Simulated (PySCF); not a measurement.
A homologous series of growing length: n-germane fluoro/fluoro. Isolated molecules, 0 K electronic values unless said otherwise. One relaxed conformer stands for each flexible species; it need not be the lowest. Strings in code marks are SMILES.

The numbers are results of PySCF 2.14.0 with PBE0-D3(BJ)/def2-TZVP // PBE-D3(BJ)/def2-SVP, not measurements. Delta-SCF ions had no search for a lower state. Excitations are Tamm–Dancoff values on a coarser integration grid. The basis has no diffuse functions, so Rydberg states are missing or too high.

| species | S1 excitation (TDA) (eV) | vertical ionisation energy (Delta-SCF) (eV) | S1 oscillator strength |
|---|---|---|---|
| n = 2 (`[F][GeH2][GeH2][F]` (F–Ge–Ge–F torsion 177°)) | 5.84 | (withheld) | (withheld) |
| n = 3 (`[F][GeH2][GeH2][GeH2][F]` (F–Ge–Ge–Ge torsion 178°, Ge–Ge–Ge–F torsion 178°)) | 5.82 | 10.08 | 0.080 |
| n = 4 (`[F][GeH2][GeH2][GeH2][GeH2][F]`) | 5.80 | 9.54 | 0.437 |
| n = 6 (`[F][GeH2][GeH2][GeH2][GeH2][GeH2][GeH2][F]`) | (withheld) | 8.86 | 1.36 |
| n = 7 (`[F][GeH2][GeH2][GeH2][GeH2][GeH2][GeH2][GeH2][F]`) | 5.15 | 8.63 | 2.02 |
| n = 8 (`[GeH2]([GeH2][GeH2][GeH2][GeH2][GeH2][F])[GeH2][GeH2][F]`) | (withheld) | 8.44 | 2.55 |

**Question.** What belongs in the gaps?

**Answer.** 
- n = 2 (`[F][GeH2][GeH2][F]` (F–Ge–Ge–F torsion 177°)), vertical ionisation energy (Delta-SCF) (eV): 10.64
- n = 2 (`[F][GeH2][GeH2][F]` (F–Ge–Ge–F torsion 177°)), S1 oscillator strength: 0.014
- n = 6 (`[F][GeH2][GeH2][GeH2][GeH2][GeH2][GeH2][F]`), S1 excitation (TDA) (eV): 5.30
- n = 8 (`[GeH2]([GeH2][GeH2][GeH2][GeH2][GeH2][F])[GeH2][GeH2][F]`), S1 excitation (TDA) (eV): 5.00
